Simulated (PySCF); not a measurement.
Stepwise substitution at one centre (Ge Br-OCH3). Gas-phase values, no solvent. One relaxed conformer stands for each flexible species; it need not be the lowest. Strings in code marks are SMILES.

These are PBE0-D3(BJ)/def2-TZVP // PBE0-D3(BJ)/def2-SVP run with PySCF values and carry that method's errors. All candidates: neutral, multiplicity 1. Delta-SCF ions had no search for a lower state. 

```json
{
 "LUMO": "-2.26 eV",
 "HOMO–LUMO gap": "6.37 eV",
 "vertical ionisation energy (Delta-SCF)": "10.37 eV"
}
```

Question: Name which member has these values.
A) `C[O][Ge]([Br])([Br])[O]C` (C–O–Ge–Br torsion -179°, Br–Ge–O–C torsion 63°)
B) `C[O][Ge]([Br])([O]C)[O]C`
C) `[Br][Ge]([Br])([Br])[Br]`
D) `C[O][Ge]([Br])([Br])[Br]` (C–O–Ge–Br torsion 60°)

Answer: D, `C[O][Ge]([Br])([Br])[Br]` (C–O–Ge–Br torsion 60°). The others give `C[O][Ge]([Br])([O]C)[O]C`: -0.57 eV, 7.79 eV, 10.06 eV; `[Br][Ge]([Br])([Br])[Br]`: -2.90 eV, 5.91 eV, 10.56 eV; `C[O][Ge]([Br])([Br])[O]C` (C–O–Ge–Br torsion -179°, Br–Ge–O–C torsion 63°): -1.49 eV, 7.00 eV, 10.20 eV
